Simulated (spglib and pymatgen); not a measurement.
Space group F-43m (No. 216); a = b = c = 8.085 Å, α = β = γ = 90.00°

```
atom  site  symmetry       x       y       z
----  ----  --------  ------  ------  ------
La      4d      -43m  0.7500  0.7500  0.7500
Eu      4b      -43m  0.5000  0.5000  0.5000
Al     16e       .3m  0.1250  0.1250  0.1250
```

### Question
Which lines does a powder of this crystal give with Co Kα radiation (λ = 1.79026 Å)?

### Answer
Simulated powder pattern, Co Kα, λ = 1.79026 Å (kinematic, ideal powder, no thermal factors, no anomalous dispersion; the 30 strongest lines at most, above 1 %, up to 2θ = 90°):

| 2θ (°) | d (Å) | I/Imax (%) | hkl |
|---|---|---|---|
| 22.11 | 4.668 | 58 | (111) |
| 36.50 | 2.858 | 97 | (220) |
| 43.09 | 2.438 | 100 | (311) |
| 45.11 | 2.334 | 5.3 | (222) |
| 52.57 | 2.021 | 6.9 | (400) |
| 57.71 | 1.855 | 15 | (331) |
| 65.69 | 1.650 | 37 | (422) |
| 70.24 | 1.556 | 32 | (511)+(333) |
| 77.56 | 1.429 | 22 | (440) |
| 81.84 | 1.367 | 11 | (531) |
| 88.89 | 1.278 | 17 | (620) |

Structure: Materials Project mp-1223023, relaxed with DFT. By spglib and pymatgen, symprec 0.01 Å.
